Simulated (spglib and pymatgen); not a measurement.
Space group P6₃22 (No. 182); a = b = 5.744 Å, c = 11.851 Å, α = β = 90.00°, γ = 120.00°

```csv
atom,site,symmetry,x,y,z
Ta,2a,32.,0.0000,0.0000,0.0000
Ta,4f,3..,0.6667,0.3333,0.0047
Fe,2c,3.2,0.3333,0.6667,0.2500
S,12i,1,0.0051,0.3365,0.3678
```

Question: List the strongest reflections for neutron radiation (λ = 1.5401 Å).

Answer: Simulated powder pattern, neutron, λ = 1.5401 Å (kinematic, ideal powder, no thermal factors, coherent scattering alone; the 30 strongest lines at most, above 1 %, up to 2θ = 90°):

| 2θ (°) | d (Å) | I/Imax (%) | hkl |
|---|---|---|---|
| 14.93 | 5.926 | 8.2 | (0002) |
| 19.33 | 4.587 | 20 | (1 0 -1 1) |
| 23.32 | 3.810 | 4.9 | (1 0 -1 2) |
| 28.83 | 3.094 | 12 | (1 0 -1 3) |
| 31.10 | 2.872 | 30 | (1 1 -2 0) |
| 32.03 | 2.791 | 12 | (1 1 -2 1) |
| 34.67 | 2.585 | 15 | (1 1 -2 2) |
| 36.88 | 2.434 | 5.1 | (2 0 -2 1) |
| 38.72 | 2.323 | 12 | (1 1 -2 3) |
| 42.92 | 2.105 | 6.4 | (2 0 -2 3) |
| 43.85 | 2.062 | 100 | (1 1 -2 4) |
| 49.00 | 1.857 | 6.7 | (2 1 -3 1) |
| 53.95 | 1.698 | 8.3 | (2 1 -3 3) |
| 55.34 | 1.658 | 51 | (3 0 -3 0) |
| 57.43 | 1.603 | 5.0 | (1 0 -1 7) |
| 62.64 | 1.481 | 13 | (0008) |
| 63.74 | 1.458 | 6.4 | (1 1 -2 7) |
| 64.30 | 1.447 | 6.5 | (3 0 -3 4) |
| 64.85 | 1.436 | 8.4 | (2 2 -4 0) |
| 66.97 | 1.396 | 5.0 | (2 2 -4 2) |
| 68.37 | 1.370 | 4.6 | (3 1 -4 1) |
| 69.58 | 1.350 | 4.5 | (2 2 -4 3) |
| 71.59 | 1.317 | 15 | (1 1 -2 8) |
| 72.48 | 1.303 | 4.8 | (3 1 -4 3) |
| 73.15 | 1.292 | 45 | (2 2 -4 4) |
| 74.65 | 1.270 | 7.3 | (3 0 -3 6) |
| 75.48 | 1.258 | 6.6 | (2 1 -3 7) |
| 88.38 | 1.105 | 52 | (3 0 -3 8) |
| 89.23 | 1.096 | 4.8 | (3 2 -5 3) |
| 89.32 | 1.096 | 5.2 | (1 1 -2 10) |

Coordinates from mp-1189616 of the Materials Project (computed, not measured). Analysis: spglib and pymatgen, 0.01 Å.
